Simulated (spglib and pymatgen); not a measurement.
## InSb$_{3}$Pb$_{4}$O$_{13}$ in R3m

Space group R3m, hexagonal axes (No. 160); a = 7.6249 Å, b = 7.6249 Å, c = 18.5345 Å, α = 90.00°, β = 90.00°, γ = 120.00°

```json
[
 {"atom": "In", "site": "3a", "symmetry": "3m", "x": "0.0000", "y": "0.0000", "z": "0.4999"},
 {"atom": "Sb", "site": "9b", "symmetry": ".m", "x": "0.0007", "y": "0.5004", "z": "0.0002"},
 {"atom": "Pb", "site": "3a", "symmetry": "3m", "x": "0.0000", "y": "0.0000", "z": "0.9987"},
 {"atom": "Pb", "site": "9b", "symmetry": ".m", "x": "0.5000", "y": "0.5000", "z": "0.5006"},
 {"atom": "O", "site": "9b", "symmetry": ".m", "x": "0.1907", "y": "0.3815", "z": "0.2279"},
 {"atom": "O", "site": "9b", "symmetry": ".m", "x": "0.4027", "y": "0.2013", "z": "0.0194"},
 {"atom": "O", "site": "9b", "symmetry": ".m", "x": "0.0515", "y": "0.5258", "z": "0.1051"},
 {"atom": "O", "site": "9b", "symmetry": ".m", "x": "0.2625", "y": "0.1312", "z": "0.3146"},
 {"atom": "O", "site": "3a", "symmetry": "3m", "x": "0.0000", "y": "0.0000", "z": "0.1224"}
]
```

### Question
How many optical modes are there at Γ, of which symmetry, and which show in IR and Raman spectra?

### Answer
Point group 3m, 21 atoms in the primitive cell, 63 modes. Γ = 15A1 + 6A2 + 21E. Acoustic: A1 + E. IR active: 14A1 + 20E. Raman active: 14A1 + 20E. Silent: 6A2. (Labels as in phonopy's character tables, standard setting.)

Coordinates from mp-1223746 of the Materials Project (computed, not measured). Worked out with spglib and pymatgen to 0.01 Å.
